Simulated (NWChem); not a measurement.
Species: CH₅CuOS; SMILES C[S][Cu]<-[OH2]

```xyz
9

Cu     0.0805    -0.6148     0.0005
S      0.6173     1.4437    -0.0006
C     -1.0015     2.2906     0.0006
H     -1.6001     2.0573    -0.8930
H     -0.8099     3.3747     0.0006
H     -1.5988     2.0572     0.8950
O     -0.2853    -2.5546     0.0005
H      0.0595    -3.0354     0.7635
H      0.0299    -3.0298    -0.7787
```
Atoms are numbered in this order, from 1.

Program: NWChem. Medium grid unless said otherwise, to which SCAN and Minnesota functionals are sensitive. The geometry was optimised at PBE0/def2-SVP. No frequency run checked for a minimum.

For level M05-2X/def2-SVP:

```
Item                         Value
---------------------------  -----
highest occupied level (eV)  -5.90
orbital gap (eV)              6.10
```

### Question
Estimate the same quantities for level MPW1K/def2-SVP.

### Answer
* **highest occupied level (eV)**: -5.60
* **orbital gap (eV)**: 5.30
